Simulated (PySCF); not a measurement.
Gas-phase reaction: SnHCl₃ + 2 SnH₂ = 3 SnHCl + 2 H

Method: PySCF energies (xtb for GFN2) plus ideal-gas RRHO corrections (1 bar). † marks an energy on the PBE0/def2-TZVP geometry and frequencies; other levels use their own. MP2 and CCSD(T) freeze the core. Open shells (unrestricted): H (multiplicity 2); the rest are closed-shell singlets. GFN2 has no spin-polarisation term. Sn: scalar-relativistic def2 core potential, no spin-orbit coupling. SnHCl₃, SnH₂, SnHCl: computed as isolated molecules; such fragments, hydroxides, amides, oligomers or adducts are transient or little studied in the gas. MP2 isn't extrapolated to the basis-set limit. CCSD(T) isn't extrapolated to the basis-set limit.

```tsv
level	ΔH°(298 K), kJ
CCSD(T)/def2-TZVPP†	(withheld)
GFN2-xTB	(withheld)
M06-2X/def2-TZVP†	(withheld)
MP2/def2-SVP†	354
MP2/def2-TZVPP†	339
r2SCAN/def2-TZVP†	350
```

Problem. Fill in the missing entries.

Solution. 
- CCSD(T)/def2-TZVPP†, ΔH°(298 K), kJ: 373
- GFN2-xTB, ΔH°(298 K), kJ: 279
- M06-2X/def2-TZVP†, ΔH°(298 K), kJ: 354
